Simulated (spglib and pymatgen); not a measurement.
Simulated powder pattern, Fe Kα, λ = 1.93735 Å (kinematic, ideal powder, no thermal factors, no anomalous dispersion; the 14 strongest lines at most, above 1 %, up to 2θ = 90°):

| 2θ (°) | I/Imax (%) |
|---|---|
| 13.78 | 14 |
| 25.13 | 21 |
| 33.37 | 17 |
| 42.22 | 100 |
| 43.94 | 49 |
| 48.84 | 14 |
| 49.72 | 31 |
| 51.57 | 22 |
| 53.17 | 37 |
| 62.83 | 21 |
| 63.57 | 11 |
| 75.76 | 19 |
| 77.24 | 14 |
| 87.45 | 10 |

Q: Pick the candidate that matches the pattern.
A) Sm(FeGe)2, I4/mmm (No. 139), a = b = 3.9692 Å, c = 10.9044 Å, α = β = γ = 90.00°
B) SmSi3Ir, I4mm (No. 107), a = b = 4.2188 Å, c = 9.8026 Å, α = β = γ = 90.00°
C) SmInIr, P-62m (No. 189), a = b = 7.5184 Å, c = 4.0433 Å, α = β = 90.00°, γ = 120.00°
D) SmGe2Ir, Immm (No. 71), a = 4.3288 Å, b = 8.9071 Å, c = 16.1544 Å, α = β = γ = 90.00°

A: D, SmGe2Ir, Immm (No. 71), a = 4.3288 Å, b = 8.9071 Å, c = 16.1544 Å, α = β = γ = 90.00°

Other candidates: SmSi3Ir, DFT-relaxed, Materials Project mp-1068639; SmInIr, DFT-relaxed, Materials Project mp-21379; Sm(FeGe)2, DFT-relaxed, Materials Project mp-22349.

Structure: Materials Project mp-1105662, relaxed with DFT. By spglib and pymatgen, symprec 0.01 Å.
